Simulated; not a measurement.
A self-consistent single point of a (100) slab of YN (cut from a parent of space group no. 225; 8 atoms in the cell) with the unnamed code.

Method of the run: PBE (plane waves, PAW; the unnamed code).

```xyz
8
Lattice="3.4334 0.0000 0.0000 -3.4334 3.4334 0.0000 0.0000 0.0000 21.2834" Properties=species:S:1:pos:R:3 pbc="T T T"
N      0.0000     0.0000     7.0000
N     -1.7167     1.7167     9.4278
N      0.0000     0.0000    11.8556
N     -1.7167     1.7167    14.2834
Y      0.0000     0.0000     9.4278
Y     -1.7167     1.7167     7.0000
Y      0.0000     0.0000    14.2834
Y     -1.7167     1.7167    11.8556
```

Reference input (self-consistent single point, DFT, PBE, plane waves, default PAW files): basis.ecutwfc = 420 eV; kpoints.mp_grid.grid = 9 9 1; hamiltonian.xc = pbe; hamiltonian.pseudopotentials = {kind: paw} (the program's default PAW files); scf.occupations.method = fermi_dirac; scf.occupations.width = 0.01 eV. This run's input differs from it in these lines:

Input for the unnamed code:
```diff
@@ -18,3 +18,3 @@
 kpoints:
-  mp_grid: { grid: [9, 9, 1] }
+  mp_grid: { grid: [6, 6, 1] }
 hamiltonian:
```

Output (repeated stretches shortened):

```
SCF iter   1: F=—  HF=-16942.844387 eV  |F-HF|=—  |Δ(HF+E_count)|=         —  Δρ=1.69e-3  dr2=1.01e-1  ethr=1.77e-3  ⟨swp⟩=12.3  Hψ=2186  notcnv=0
all-band conjugate gradients solve this SCF's bands
preconditioner: auto → Resta (q_TF=auto, 2.173 Å⁻¹)
SCF iter   2: F=—  HF=-16942.836265 eV  |F-HF|=—  |Δ(HF+E_count)|=   8.12e-3  Δρ=2.06e-3  dr2=3.31e-2  ethr=1.57e-4  ⟨swp⟩=3.7  Hψ=706  notcnv=0  defer=28
   [... lines left out ...]
SCF iter   7: F=—  HF=-16942.832386 eV  |F-HF|=—  |Δ(HF+E_count)|=   2.06e-6  Δρ=1.44e-5  dr2=4.19e-7  ethr=6.75e-9  ⟨swp⟩=2.2  Hψ=569  notcnv=0  defer=28
SCF iter   8: F=-16942.832387 eV  HF=-16942.832387 eV  |F-HF|=4.35e-8  |Δ(HF+E_count)|=   5.23e-7  Δρ=3.81e-6  dr2=3.31e-8  ethr=1.56e-10  ⟨swp⟩=14.6  Hψ=1974  notcnv=0
the search or the solves at the SCF's close seem to have found levels that the self-consistency loop had missed (the run counts 1) …
SCF 1 converged in 8 iterations: F = -16942.832387 eV  dr2 = 3.31e-8
Free energy (F): -16942.832387 eV
Internal energy: -16942.832386 eV  (E = F + TS)
E sigma→0 (E₀):  -16942.832386 eV
Entropy (-TS):   -0.000001 eV (-0.000 meV/atom)
Fermi energy:    4.068277 eV
--- Forces (eV/Å), atoms counted from 1 ---
  atom   1  N      0.00000000     0.00000000     0.43327810
  atom   2  N      0.00000000     0.00000000    -0.35166934
  atom   3  N      0.00000000     0.00000000     0.35166934
  atom   4  N      0.00000000     0.00000000    -0.43327810
  atom   5  Y      0.00000000     0.00000000    -0.26403774
  atom   6  Y      0.00000000     0.00000000    -0.12598160
  atom   7  Y      0.00000000    -0.00000000     0.12598160
  atom   8  Y      0.00000000     0.00000000     0.26403774
--- Stress (GPa, compression-positive) ---
       -0.568032       0.000000       0.000000
        0.000000      -0.568032       0.000000
        0.000000       0.000000      -0.475932
  P = ⅓ Tr σ = -0.5373 GPa (-5.373 kbar)
  The stress holds the Pulay correction. Without it, at fixed plane waves, as pw.x and ABINIT print it: P = -0.6690 GPa
```

The run converged in 8 iterations. Against the reference run the free energy rises by 1.5 meV/atom, the largest force hardly changes (0.424 to 0.433 eV/Å) and the gap on the mesh goes from 0.200 to 0.193 eV.

The starting cell has typed, rounded lattice constants, without a prior relaxation at this level. The slab is cut from that crystal, and its faces are unrelaxed. Its lattice was rescaled by up to half a per cent. Spin polarisation is off, though cut faces can carry moments; a gap of a slab can lie between surface states.
